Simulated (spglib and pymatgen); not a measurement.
**Li$_{5}$AuO$_{4}$ structure problem**

```cif
data_Au2Li10O8
_chemical_formula_sum 'Li10 Au2 O8'
_space_group_name_H-M_alt 'C2/m'
_space_group_IT_number 12
_space_group_name_Hall '-C 2y'
_cell_length_a 4.68784
_cell_length_b 9.41148
_cell_length_c 4.68234
_cell_angle_alpha 90.000
_cell_angle_beta 102.613
_cell_angle_gamma 90.000
loop_
_space_group_symop_operation_xyz
  'x, y, z'
  '-x, -y, -z'
  '-x, y, -z'
  'x, -y, z'
  'x+1/2, y+1/2, z'
  '-x+1/2, -y+1/2, -z'
  '-x+1/2, y+1/2, -z'
  'x+1/2, -y+1/2, z'
loop_
_atom_site_label
_atom_site_type_symbol
_atom_site_symmetry_multiplicity
_atom_site_Wyckoff_symbol
_atom_site_fract_x
_atom_site_fract_y
_atom_site_fract_z
_atom_site_occupancy
Li1 Li 4 h 0.50000 0.29196 0.50000 1
Li2 Li 4 g 0.00000 0.28267 0.00000 1
Li3 Li 2 a 0.00000 0.00000 0.00000 1
Au1 Au 2 d 0.00000 0.50000 0.50000 1
O1 O 8 j 0.25444 0.14796 0.24934 1
```

Question: Treat the ions as point charges Li +1, Au +3, O -2: what are the Madelung potentials and the lattice sum per formula unit?

Answer: Ewald energy -174.05 eV per Li5AuO4 (-16793 kJ/mol). Potentials: Li (4h) -14.53 V, Li (4g) -16.17 V, Li (2a) -14.29 V, Au (2d) -29.32 V, O (8j) 23.05 V (zero of potential: the cell average). This is the point-charge term alone, without repulsion, polarisation or covalency.

Structure: Materials Project mp-1222442, relaxed with DFT. Analysis: spglib and pymatgen, 0.01 Å.
